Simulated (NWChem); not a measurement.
```tsv
	SMILES	formula	geometry optimised at
A	[CH3][Ga]([F])[F]	CH3F2Ga	PBE0/def2-SVP
B	C#C[Si@H](O)[SiH3]	C2H6OSi2	B3LYP/6-31G* (spherical d)
C	CO[Si@H](F)Cl	CH4ClFOSi	PBE-D3(BJ)/def2-SVP
D	[AsH2][GaH2]	GaAsH4	PBE-D3(BJ)/def2-SVP
```

Rank by dipole moment, lowest first, as NWChem gives it at Hartree-Fock/6-311G**. Flexible species stand in one conformer each, which need not be the lowest.

D (0.73 D), C (1.64 D), B (1.95 D), A (3.78 D)
